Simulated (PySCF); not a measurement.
Gas-phase reaction: SiBr2 + Br2 = SiBr4

Energies from PySCF, thermal terms from the rigid-rotor harmonic-oscillator model, ideal gas at 1 bar. Table values come from the NASA 1993 polynomials. † marks an energy on the PBE0/def2-TZVP geometry and frequencies. MP2 freezes the core. All species are closed-shell singlets. Br: all electrons, no relativistic terms. MP2 isn't extrapolated to the basis-set limit. The table's entry may be an old estimate for SiBr2, SiBr4 (not checked at source).

MP2/def2-SVP† gives ΔH°(298 K) = -417.2 kJ.

**Question.** What does PBE0/def2-QZVP† give, and where does the table lie?

**Answer.** PBE0/def2-QZVP†: -383.3 kJ. Table: -394.1 kJ.
